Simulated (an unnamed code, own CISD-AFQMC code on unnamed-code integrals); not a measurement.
AlF, SMILES `[F][Al]` (excited triplet) (charge 0, multiplicity 3). This triplet is an excited state, 3.28 eV above the relaxed singlet at the level composite: frozen-core CCSD(T) with HF/cc-pV5Z and the correlation energy extrapolated as X^-3 from cc-pVQZ and cc-pV5Z, plus CCSDT(Q) minus CCSD(T) in cc-pVTZ // B3LYP-D3(BJ)/def2-TZVP (unnamed code).

Cartesian coordinates (Å):
SMILES: [F][Al]
```xyz
2

F      0.8327     0.0000     0.0000
Al    -0.8327     0.0000     0.0000
```
Charge 0, spin multiplicity 3.

Frozen-core correlation energies in cc-pVTZ at a geometry from B3LYP-D3(BJ)/def2-TZVP, on an HF energy of -341.38338 Ha (<S^2> = 2.00). Wave-function levels are from the unnamed code, the walk from an own CISD-AFQMC code on the unnamed code integrals (time step 0.005/Ha, trial state from CCSD amplitudes, largest double 0.04).

```json
[
 {"level": "MP2", "correlation energy (mHa)": "-284.9"},
 {"level": "CCSD", "correlation energy (mHa)": "-286.3"},
 {"level": "CCSD(T)", "correlation energy (mHa)": "-294.9"},
 {"level": "CCSDT(Q)", "correlation energy (mHa)": "-295.4"}
]
```

Q: What correlation energy does phaseless AFQMC give, and where does it lie among these levels?

A: -295.2 ± 0.2 mHa (one standard error). AFQMC minus each level: MP2 -10.3 mHa, CCSD -8.9 mHa, CCSD(T) -0.3 mHa, CCSDT(Q) +0.2 mHa.
